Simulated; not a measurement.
This concerns the formation energy of BeCo (CsCl type, Pm-3m) from the elements. Reaction: Co (hcp) + Be (hcp) → BeCo (CsCl type). The sign is products less reactants. The value is per atom of the solid.

BeCo (CsCl type, Pm-3m), 2 atoms in the cell; this is a cell whose start was taken from, or built on, an entry of a structure database, and that this text hasn't matched to a measured one; spin state with PBE: net moment 0.3 μB a cell, k-point mesh 18×18×18 on the run's own vectors.
```yaml
crystal:
  lattice:
    - [2.59363, 0.00000, 0.00000]
    - [0.00000, 2.59363, 0.00000]
    - [0.00000, 0.00000, 2.59363]
  atoms:
    - { symbol: Be, position: [0.00000, 0.00000, 0.00000] }
    - { symbol: Co, position: [0.50000, 0.50000, 0.50000] }
```

Co (hcp, P6₃/mmc), 2 atoms in the cell; spin state with PBE: parallel moments, net moment 3.2 μB a cell, k-point mesh 30×30×16 on the run's own vectors. Conventional cell: a = b = 2.493 Å, c = 4.037 Å, α = β = 90.00°, γ = 120.00°.

Be (hcp, P6₃/mmc), 2 atoms in the cell, k-point mesh 30×30×16 on the run's own vectors. Conventional cell: a = b = 2.264 Å, c = 3.563 Å, α = β = 90.00°, γ = 120.00°.

Computed with an electronic-structure code (plane waves, PAW), its PAW set soft_1, cutoff 420 eV, 500 eV for r2SCAN. The structures are at rest with PBE; other levels are single points on them. Neutral cells; Fermi-Dirac smearing of at most 0.10 eV in the solids, energies taken to zero width. The lattices are those relaxed with PBE, so at other levels the solids can be strained, which adds to the spread. A dispersion term (D3(BJ), or D4 for r2SCAN) was computed beside these levels and is taken off wherever the name lacks it. Space groups of crystals are read within 0.01 Å. No zero-point or thermal terms. Spin states are those reached from the starting moments, not proven ground states. The state moves with the level: BeCo (CsCl type) has a net moment of 0.5 μB with r2SCAN and 0.3 μB with PBE; Co (hcp) has a net moment of 3.5 μB with r2SCAN and 3.2 μB with PBE. Small moments in a metal shrink under a smearing of 0.1 eV, so the spin state is less sure. Where moments are parallel, another order may lie lower.

Problem. Give the value at the level r2SCAN.

Solution. -0.19 eV/atom, for Co (hcp) + Be (hcp) → BeCo (CsCl type).

Problem. What do the other levels give, and how wide is the spread?

Solution. 
```json
[
 {"Functional": "PBE", "value (eV/atom)": "-0.30", "less r2SCAN": "-0.11"}
]
```

The levels shown span 0.11 eV/atom, from PBE (-0.30) to r2SCAN (-0.19).

The program is a first-principles code.
